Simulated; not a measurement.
# Se on Ni(111): change of the work function, part 2 of 2

Wanted: Δφ(θ) for Se/Ni(111), starting from the fcc site.

Plane-wave DFT, PBE, built-in PAW.

So far, work function, upper face (eV): step 2 (the clean slab) 5.07.

### Step 3. Adsorbate added, k-mesh 6×6×1, coverage 0.25 ML (continued)

Valence density in the ca plane at fractional y = 0.167, with atoms of Ni and Se within 0.2 Å of it. It is the smooth field of the valence electrons, not physical close to the nuclei.

Values in e/Å³, 7 rows by 16 columns, each cell a mean:
```
 0  1  0  0  0  1  0  1  0  0  0  0  0  0  0  0
 0  0  1  8  0  0  0  0  0  0  0  0  0  0  0  0
 0  0  3 19  0  0  0  0  0  0  0  0  0  0  0  0
 0  1  0  1  0  1  0  1  0  0  0  0  0  0  0  0
 0  1  0  1  0  1  0  1  1  1  0  0  0  0  0  0
 0  0  3 21  0  0  0  0  7 11  0  0  0  0  0  0
 0  0  1  6  0  0  0  0  2  3  0  0  0  0  0  0
```
Columns run along c (16.0 Å, from fractional 0.30 to 0.92 of the cell), rows up along a (5.0 Å). Atoms in or near the plane, at fractional coordinates: Ni at (0.42, 0.17), Ni at (0.42, 0.67), Se at (0.64, 0.17).

The relaxation took 5 steps and lowered the energy by 0.47 eV; the largest force on the free atoms ends at 0.0080 eV/Å.

By hand: a sheet of dipoles makes a step −p/(ε₀A) in the electron's potential. With e/ε₀ = 180.95 V·Å, p = 0.01542 e·Å and A = 21.46 Å², that is −180.95 × (0.01542) / 21.46 = -0.130 eV, and the two vacuum levels of the run differ by -0.130 eV.

The covered face has 4.94 eV, -0.13 eV against the clean one; the bare back face has moved by -0.01 eV, a measure of how thin the slab is.

### Step 4. Adsorbate added, k-mesh 12×12×1, coverage 1 ML

System of this step: Se/Ni(111). The cell holds 5 atoms: 4 Ni and 1 Se. Its edges and angles: a = 2.489 Å, b = 2.489 Å, c = 26.125 Å, α = 90.0°, β = 90.0°, γ = 60.0°. Vacuum lies along c.

Another coverage, to see how the dipoles act on each other as their distance changes.

input.yaml reads:

```yaml
crystal:
  lattice:
    - [2.4890158698, 0.0, 0.0]
    - [1.2445079349, 2.1555509736, 0.0]
    - [0.0, 0.0, 26.1247895049]
  atoms:
    - { symbol: Ni, position: [0.0, 0.0, 0.3445003834], spin: 0.7 }
    - { symbol: Ni, position: [0.3333333333, 0.3333333333, 0.4222913622], spin: 0.72 }
    - { symbol: Ni, position: [0.6666666667, 0.6666666667, 0.4998236913], spin: 0.72 }
    - { symbol: Ni, position: [0.0, 0.0, 0.5765775866], spin: 0.7 }
    - { symbol: Se, position: [0.3333333333, 0.3333333333, 0.6554996166] }
magnetization:
  spin_polarized: true
kpoints:
  mp_grid: { grid: [12, 12, 1] }
hamiltonian:
  xc: pbe
scf:
  occupations: { method: fermi_dirac, width: 0.1 }
  convergence: { dr2_threshold: 1.0e-08 }
efield:
  axis: 3
  dipole_correction: true
  ramp_position: 0.97
  ramp_width: 0.06
relax:
  f_tol: 0.02
  max_steps: 60
  constraints: [{ sites: [0, 1] }]
output:
  write_potential: true
  write_density: true
  volumetric_format: npy
```

Launch:

```bash
> dft run input.yaml --threads 4 --pin off --max-ram 6144MiB --backend cpu --events-out ev --progress --plain --runs-dir out
```

Elapsed: 11 s, on 4 threads of AMD EPYC 9R45 (Zen 5), shared host; peak memory 0.68 GiB.

Step by step:

```csv
step,energy less that of the first step (eV),largest force component (eV/Å)
1,0.0000,0.3202
2,-0.0065,0.1886
3,-0.0102,0.0186
```

The run keeps the 6 symmetry operations that it works with, so distortions that break them were not tested.

The atoms that moved most (Å):

```csv
atom,dx,dy,dz,length
Se5,0.000,0.000,0.078,0.078
Ni4,0.000,0.000,0.046,0.046
Ni3,0.000,0.000,-0.005,0.005
```

Final coordinates:

```
Ni Se
1.0
     2.48902    0.00000    0.00000
     1.24451    2.15555    0.00000
     0.00000    0.00000   26.12479
Ni Se
4 1
Cartesian
  0.0000 0.0000 9.0000
  1.2445 0.7185 11.0323
  2.4890 1.4370 13.0525
  0.0000 0.0000 15.1092
  1.2445 0.7185 17.2033
```

Numbers from this step:

| Quantity | Value |
| --- | --- |
| energy at zero smearing | -28825.6260 eV |
| total moment | 2.318 μB |
| site moments | 0.7148, 0.7205, 0.6467, 0.3601, 0.006785 μB |
| work function, upper face | 3.276 eV |
| work function, lower face | 5.063 eV |
| dipole along the normal | 0.05297 e·Å |
| step between the vacuum levels | -1.787 eV |

Running mean over 2.032 Å of the planar mean; the ramp of the sawtooth is left out. Table of electron's electrostatic potential energy less the Fermi level by z:

```csv
z (Å),electron's electrostatic potential energy less the Fermi level (eV)
3.5,5.06
4.0,5.06
4.5,5.06
5.0,5.06
5.5,5.05
6.0,5.01
6.5,4.88
7.0,4.37
7.5,2.22
8.0,-3.20
8.5,-8.38
9.0,-10.1
9.5,-10.3
10.0,-10.3
10.5,-10.4
11.0,-10.4
11.5,-10.5
12.0,-10.5
12.5,-10.5
13.0,-10.4
13.5,-10.2
14.0,-10.1
14.5,-10.2
15.0,-10.7
15.5,-11.4
16.0,-10.8
16.5,-9.35
17.0,-9.73
17.5,-8.93
18.0,-5.54
18.5,-1.54
19.0,1.78
19.5,2.95
20.0,3.20
20.5,3.26
21.0,3.27
21.5,3.27
22.0,3.28
22.5,3.28
23.0,3.28
```

Site moment by atom:

```csv
atom,site moment (μB)
Ni1,0.715
Ni2,0.721
Ni3,0.647
Ni4,0.360
Se5,0.007
```

The relaxation took 3 steps and lowered the energy by 0.010 eV; the largest force on the free atoms ends at 0.019 eV/Å.

The covered face has 3.28 eV, -1.80 eV against the clean one; the bare back face has moved by -0.02 eV, a measure of how thin the slab is.

### Step 5. Work function against coverage

This step: plane-wave DFT, PBE, built-in PAW; work function against coverage.

The runs are now put side by side.

This step gave:

| Property | Result |
| --- | --- |
| work function of the clean face | 5.072 eV |
| largest change of the work function | -1.796 eV |

Table of work function of the covered face by coverage:

```csv
coverage (adsorbates/nm²),work function of the covered face (eV)
0.00,5.07
4.66,4.94
18.64,3.28
```

The dipole per adsorbate comes from the change of the cell's dipole. Coverage, by row:

```csv
coverage (1/nm²),coverage (ML),work function (eV),change (eV),"dipole per adsorbate, positive end outwards (debye)",mean height of the added atoms over the highest substrate atom (Å)
4.66,0.25,4.94,-0.1318,0.068,1.743
18.64,1,3.276,-1.796,0.253,2.094
```

### Step 6. Outcome

| Item | Value |
| --- | --- |
| work function of the clean face | 5.07 eV |
| work function at 0.25 ML | 4.94 eV |
| work function at 1 ML | 3.28 eV |
| dipole per adsorbate at 0.25 ML, positive end outwards | 0.07 D |

In words: At the lowest coverage Se changes the work function of Ni(111) by under 0.15 eV, within the error of so thin a slab; the largest change, -1.80 eV, comes at higher coverage. At the highest coverage the adsorbates are pressed to about 2.5 Å, closer than unbonded atoms of this kind usually come, so a real layer may not reach it. The slab has 4 layers, at the tabulated experimental lattice constant, one starting site was run, and quantum-size effects of a slab this thin can reach one or two tenths of an eV. The magnetic order is the one reached from the typed start; other orders were not compared.

[Logs are printed without paths, hosts, clocks, repeated set-up lines and the standing remarks that a program may print on its own settings, such as how far it seeks lower states.]

[Hosts, paths, dates, database ids (printed as entryN), source tags and the programs' standing remarks are cut or masked in the printed files.]

[Maps of the electrostatic potential energy from the program leave out the sawtooth potential of an applied field or a dipole correction, so their vacuum need not be flat; planar profiles and work functions include it.]
